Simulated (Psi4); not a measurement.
C3H10BeGe, singlet, at the geometry of the source list; PBE/def2-TZVPP (Psi4).

The Psi4 input:
```
memory 2 GB

molecule {
0 1
Be    0.22580000    0.49930000    0.73020000
C    -0.77300000   -0.52140000   -0.25930000
C    -0.12210000   -1.87210000   -0.62130000
C    -1.14080000    0.19690000   -1.57560000
H    -1.74000000   -0.79060000    0.19040000
H    -0.79440000   -2.46970000   -1.24000000
H     0.80050000   -1.72580000   -1.18070000
H     0.11300000   -2.44840000    0.27280000
H    -1.66520000    1.13140000   -1.38270000
H    -1.78870000   -0.43490000   -2.18690000
H    -0.25230000    0.42300000   -2.16390000
Ge    1.47110000    1.70820000    2.00130000
H     2.17480000    1.00880000    3.13360000
H     2.64860000    2.48110000    1.47740000
H     0.84280000    2.81440000    2.80480000
}

set {
  basis def2-tzvpp
}

energy('pbe')
print_variables()
```

It wrote (shortened):

```
   => Loading Basis Set <=

    Name: DEF2-TZVPP
    Role: ORBITAL
    Keyword: BASIS

         ---------------------------------------------------------
                                   SCF
               by Justin Turney, Rob Parrish, Andy Simmonett
                          and Daniel G. A. Smith
                              RKS Reference
         ---------------------------------------------------------

  ==> Geometry <==

    Molecular point group: c1
    Full point group: C1

    Geometry (in Angstrom), charge = 0, multiplicity = 1:

       Center              X                  Y                   Z               Mass
    ------------   -----------------  -----------------  -----------------  -----------------
         BE          -0.446165478433    -0.309944642390    -0.236902065990     9.012183065000
         C           -1.444965478433    -1.330644642390    -1.226402065990    12.000000000000
         C           -0.794065478433    -2.681344642390    -1.588402065990    12.000000000000
         C           -1.812765478433    -0.612344642390    -2.542702065990    12.000000000000
         H           -2.411965478433    -1.599844642390    -0.776702065990     1.007825032230
         H           -1.466365478433    -3.278944642390    -2.207102065990     1.007825032230
         H            0.128534521567    -2.535044642390    -2.147802065990     1.007825032230
         H           -0.558965478433    -3.257644642390    -0.694302065990     1.007825032230
         H           -2.337165478433     0.322155357610    -2.349802065990     1.007825032230
         H           -2.460665478433    -1.244144642390    -3.154002065990     1.007825032230
         H           -0.924265478433    -0.386244642390    -3.131002065990     1.007825032230
         GE           0.799134521567     0.898955357610     1.034197934010    73.921177761000
         H            1.502834521567     0.199555357610     2.166497934010     1.007825032230
         H            1.976634521567     1.671855357610     0.510297934010     1.007825032230
         H            0.170834521567     2.005155357610     1.837697934010     1.007825032230

  Running in c1 symmetry.

  Rotational constants: A =      0.24984  B =      0.03041  C =      0.02817 [cm^-1]
  Rotational constants: A =   7489.92708  B =    911.80205  C =    844.56667 [MHz]
  Nuclear repulsion =  265.723132660323188

  Charge       = 0
  Multiplicity = 1
  Electrons    = 64
  Nalpha       = 32
  Nbeta        = 32

  ==> Algorithm <==
[...]
   @DF-RKS iter   7: -2211.57162648871872   -2.98310e-02   1.97560e-04 ADIIS/DIIS
   @DF-RKS iter   8: -2211.57381829945552   -2.19181e-03   7.61105e-05 DIIS
   @DF-RKS iter   9: -2211.57411673612751   -2.98437e-04   1.71888e-05 DIIS
   @DF-RKS iter  10: -2211.57413106689228   -1.43308e-05   4.74381e-06 DIIS
   @DF-RKS iter  11: -2211.57413274034479   -1.67345e-06   1.95905e-06 DIIS
   @DF-RKS iter  12: -2211.57413292409592   -1.83751e-07   5.44391e-07 DIIS
  Energy and wave function converged.

  ==> Post-Iterations <==

   Electrons on quadrature grid:
      Ntotal   =   64.0000075084 ; deviation = 7.508e-06

    Orbital Energies [Eh]
    ---------------------

    Doubly Occupied:

[...]
    Virtual:

[...]
     300A     23.363992

    Final Occupation by Irrep:
              A
    DOCC [    32 ]
    NA   [    32 ]
    NB   [    32 ]

  @DF-RKS Final Energy: -2211.57413292409592

   => Energetics <=

    Nuclear Repulsion Energy =            265.7231326603231878
    One-Electron Energy =               -3603.1828267618084283
    Two-Electron Energy =                1227.2877936175423201
    DFT Exchange-Correlation Energy =    -101.4022324401531989
    Empirical Dispersion Energy =           0.0000000000000000
    VV10 Nonlocal Energy =                  0.0000000000000000
    Total Energy =                      -2211.5741329240959203

Computation Completed

Properties will be evaluated at   0.000000,   0.000000,   0.000000 [a0]

Properties computed using the SCF density matrix

 Multipole Moments:

 ------------------------------------------------------------------------------------
     Multipole            Electronic (a.u.)      Nuclear  (a.u.)        Total (a.u.)
 ------------------------------------------------------------------------------------

 L = 1.  Multiply by 2.5417464519 to convert [e a0] to [Debye]
 Dipole X            :         12.7084357          -13.0460845           -0.3376488
 Dipole Y            :         15.4493212          -15.7269757           -0.2776544
 Dipole Z            :         18.4536336          -18.7924423           -0.3388088
 Magnitude           :                                                    0.5530733

 ------------------------------------------------------------------------------------

  Variable Map:
  ----------------------------------------------------------------------------
[...]
  Array Variable Map:
  ----------------------------------------------------------------------------
[...]
[...]
```
